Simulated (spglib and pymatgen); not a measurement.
**CoMoP structure problem**

Space group Pnma (No. 62); a = 5.782 Å, b = 3.713 Å, c = 6.671 Å, α = β = γ = 90.00°

```json
[
 {"atom": "Co", "site": "4c", "symmetry": ".m.", "x": "0.3605", "y": "0.2500", "z": "0.4332"},
 {"atom": "Mo", "site": "4c", "symmetry": ".m.", "x": "0.0331", "y": "0.7500", "z": "0.3305"},
 {"atom": "P", "site": "4c", "symmetry": ".m.", "x": "0.2331", "y": "0.2500", "z": "0.1191"}
]
```

**Question.** Which reflections appear in the electron diffraction pattern down [101]?

**Answer.** one of each Friedel pair, out to 0.95 1/Å (kinematic intensities, thin crystal, no double diffraction; above 0.5 % of the strongest):

```csv
hkl,g (1/Å),d (Å),I (%)
2 0 -2,0.458,2.185,11
2 1 -2,0.531,1.883,1.1
2 -1 -2,0.531,1.883,1.1
020,0.539,1.857,100
3 0 -3,0.687,1.456,6.5
2 2 -2,0.707,1.415,4.3
2 -2 -2,0.707,1.415,4.3
3 1 -3,0.738,1.356,2.0
3 -1 -3,0.738,1.356,2.0
3 2 -3,0.873,1.146,3.5
3 -2 -3,0.873,1.146,3.5
4 0 -4,0.916,1.092,2.2
4 1 -4,0.954,1.048,1.2
4 -1 -4,0.954,1.048,1.2
```

Coordinates from mp-22262 of the Materials Project (computed, not measured). By spglib and pymatgen, symprec 0.01 Å.
